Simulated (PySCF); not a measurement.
Ligand exchange on a metal centre used in film growth or etching (Mo Cl-CH3). Isolated molecules, 0 K electronic values unless said otherwise. One relaxed conformer stands for each flexible species; it need not be the lowest.

The LUMO from two functionals at the same geometries (PBE-D3(BJ)/def2-SVP), both in PySCF: PBE-D3(BJ)/def2-TZVP and B3LYP-D3(BJ)/def2-TZVP. B3LYP has the VWN-RPA correlation part, as in Gaussian. 

```tsv
species	B3LYP-D3(BJ)/def2-TZVP (eV)
0 of 6 Cl replaced by CH3 ([Mo(Cl)6])	-6.09
1 of 6 Cl replaced by CH3	-5.52
2 of 6 Cl replaced by CH3	-5.13
3 of 6 Cl replaced by CH3 ([Mo(Cl)3(CH3)3])	-4.53
4 of 6 Cl replaced by CH3 ([Mo(Cl)2(CH3)4])	-4.18
5 of 6 Cl replaced by CH3 ([Mo(Cl)(CH3)5])	-3.20
```

Problem. What does PBE-D3(BJ)/def2-TZVP give for each?

Solution. 
- 0 of 6 Cl replaced by CH3 ([Mo(Cl)6]): -6.29
- 1 of 6 Cl replaced by CH3: -5.87
- 2 of 6 Cl replaced by CH3: -5.61
- 3 of 6 Cl replaced by CH3 ([Mo(Cl)3(CH3)3]): -5.11
- 4 of 6 Cl replaced by CH3 ([Mo(Cl)2(CH3)4]): -4.86
- 5 of 6 Cl replaced by CH3 ([Mo(Cl)(CH3)5]): -3.89
Over these rows, drawn at random from the members with no instability flagged (it was tested for open shells, ions and some series alone), PBE minus B3LYP-D3(BJ): mean -0.50 eV, from -0.69 eV to -0.20 eV.
